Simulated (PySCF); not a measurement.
Gas-phase reaction: 2 GeCl2 + H2 = 2 GeHCl + Cl2

Computed with PySCF and rigid-rotor harmonic-oscillator thermochemistry at 1 bar. † marks an energy on the PBE0/def2-TZVP geometry and frequencies; other levels use their own. CCSD(T) freezes the core. All species are closed-shell singlets. Ge: all electrons, no relativistic terms. GeHCl: computed as isolated molecules; such fragments, hydroxides, amides, oligomers or adducts are transient or little studied in the gas. CCSD(T) isn't extrapolated to the basis-set limit.

CCSD(T)/def2-TZVPP† gives ΔH°(298 K) = 426 kJ.

Task: What do PBE/def2-SVP, r2SCAN/def2-TZVP†, PBE0/def2-QZVP† give?

Result: PBE/def2-SVP: 442 kJ; r2SCAN/def2-TZVP†: 449 kJ; PBE0/def2-QZVP†: 426 kJ. For scale, ΔH°(298 K) is 426 kJ at this level, 430 kJ at ωB97M-V/def2-TZVP†, and runs from 394 to 455 kJ over the 20 levels computed.
